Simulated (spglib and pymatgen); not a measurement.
NaSmO$_{2}$: one structure

A powder of NaSmO₂ is trigonal.

Simulated powder pattern, Cu Kα, λ = 1.54184 Å (kinematic, ideal powder, no thermal factors, no anomalous dispersion; the 18 strongest lines at most, above 1 %, up to 2θ = 90°):

```
2θ (°)  I/Imax (%)
------  ----------
15.78          100
29.67           57
31.10           67
31.88           22
36.29           95
39.80           23
48.11           20
51.75           33
52.78           29
54.45           24
61.61           10
62.07           21
62.99           10
64.84           16
77.05          9.0
84.57          8.7
87.46           14
89.09           12
```

Assign Miller indices and find the cell.

Centring R, a = b = 3.533 Å, c = 16.844 Å, α = β = 90.00°, γ = 120.00°. Lines: 15.78° (0003), 29.67° (1 0 -1 1), 31.10° (0 1 -1 2), 31.88° (0006), 36.29° (1 0 -1 4), 39.80° (0 1 -1 5), 48.11° (1 0 -1 7), 51.75° (1 1 -2 0), 52.78° (0 1 -1 8), 54.45° (1 1 -2 3), 61.61° (2 0 -2 2), 62.07° (1 1 -2 6), 62.99° (1 0 -1 10), 64.84° (0 2 -2 4), 77.05° (2 0 -2 8), 84.57° (1 2 -3 2), 87.46° (2 1 -3 4), 89.09° (1 1 -2 12). The structure behind the pattern has space group R-3m, hexagonal axes (No. 166); the lines alone need not fix it.

Structure: Materials Project mp-756034, relaxed with DFT. (spglib and pymatgen; tolerance 0.01 Å.)
